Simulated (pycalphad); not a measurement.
An equivalent pycalphad script:

```python
from pycalphad import Database, equilibrium, calculate, variables as v
import numpy as np
db = Database('COST507.tdb')
comps = ['AL', 'W', 'VA']
phases = ['AL12W', 'AL2W', 'AL4W', 'AL5W', 'AL77W23', 'AL7W3', 'BCC_A2', 'FCC_A1', 'LIQUID']
eq = equilibrium(db, comps, phases, {v.X('W'): 0.434, v.T: np.arange(3050, 499, -75), v.P: 101325, v.N: 1}, output=['HM', 'SM'])
```

CALPHAD calculation (pycalphad, COST 507 light-alloy database (1999)), 1 atm. No gas phase is included, though pure Al would boil below 3050 K. The data set is of 1999 and partly superseded. Amounts are mole fractions of atoms. Diffusion is slow at the low end, where real alloys seldom reach equilibrium.

Results at three of the temperatures:

```
T = 2600.00 K, P = 101325 Pa, N = 1 mol of atoms
G = -185072 J/mol, H = 77591 J/mol, S = 101.02 J/(mol K)  (SER reference)
chemical potentials (J/mol): Al -193371, W -174248
phase             fraction      x(Al)       x(W)
LIQUID              0.8381     0.6643     0.3357
BCC_A2              0.1619     0.0574     0.9426
```

```
T = 2525.00 K, P = 101325 Pa, N = 1 mol of atoms
G = -177537 J/mol, H = 74722 J/mol, S = 99.90 J/(mol K)  (SER reference)
chemical potentials (J/mol): Al -185360, W -167334
phase             fraction      x(Al)       x(W)
LIQUID              0.8197     0.6773     0.3227
BCC_A2              0.1803     0.0600     0.9400
```

```
T = 1775.00 K, P = 101325 Pa, N = 1 mol of atoms
G = -107179 J/mol, H = 46650 J/mol, S = 86.66 J/(mol K)  (SER reference)
chemical potentials (J/mol): Al -110443, W -102921
phase             fraction      x(Al)       x(W)
AL2W                0.8171     0.6667     0.3333
BCC_A2              0.1829     0.1163     0.8837
```

Changes of the phase set, refined by bisection:

```csv
T (K),phases above,phases below
3022.4,LIQUID,BCC_A2 + LIQUID
1925.7,BCC_A2 + LIQUID,AL2W + BCC_A2
1602.6,AL2W + BCC_A2,AL7W3 + BCC_A2
1580.1,AL7W3 + BCC_A2,AL77W23 + BCC_A2
1571.1,AL77W23 + BCC_A2,AL4W + BCC_A2
```

Database names, with the compositions (at.%) that they take in these runs: AL2W: Al 67 W 33; AL4W: Al 80 W 20. BCC_A2 is bcc.
